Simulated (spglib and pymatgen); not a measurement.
# YAlFe in Amm2

Space group Amm2 (No. 38); a = 8.5901 Å, b = 5.3950 Å, c = 9.3709 Å, α = 90.00°, β = 90.00°, γ = 90.00°

| atom | site | symmetry | x | y | z |
|---|---|---|---|---|---|
| Y | 4c | .m. | 0.1853 | 0.0000 | 0.6676 |
| Y | 4c | .m. | 0.3015 | 0.0000 | 0.3369 |
| Al | 2a | mm2 | 0.0000 | 0.0000 | 0.1635 |
| Al | 4e | m.. | 0.5000 | 0.2438 | 0.0815 |
| Al | 2b | mm2 | 0.5000 | 0.5000 | 0.3360 |
| Fe | 4c | .m. | 0.2374 | 0.0000 | 0.9925 |
| Fe | 4d | m.. | 0.0000 | 0.2556 | 0.4216 |

**Question.** Expand the sites to the full conventional cell.

**Answer.** 24 atoms, in fractional coordinates:

```
atom       x       y       z
----  ------  ------  ------
Y     0.1853  0.0000  0.6676
Y     0.1853  0.5000  0.1676
Y     0.8147  0.0000  0.6676
Y     0.8147  0.5000  0.1676
Y     0.3015  0.0000  0.3369
Y     0.3015  0.5000  0.8369
Y     0.6985  0.0000  0.3369
Y     0.6985  0.5000  0.8369
Al    0.0000  0.0000  0.1635
Al    0.0000  0.5000  0.6635
Al    0.5000  0.2438  0.0815
Al    0.5000  0.2562  0.5815
Al    0.5000  0.7438  0.5815
Al    0.5000  0.7562  0.0815
Al    0.5000  0.0000  0.8360
Al    0.5000  0.5000  0.3360
Fe    0.2374  0.0000  0.9925
Fe    0.2374  0.5000  0.4925
Fe    0.7626  0.0000  0.9925
Fe    0.7626  0.5000  0.4925
Fe    0.0000  0.2444  0.9216
Fe    0.0000  0.2556  0.4216
Fe    0.0000  0.7444  0.4216
Fe    0.0000  0.7556  0.9216
```

Structure: Materials Project mp-1216033, relaxed with DFT. By spglib and pymatgen, symprec 0.01 Å.
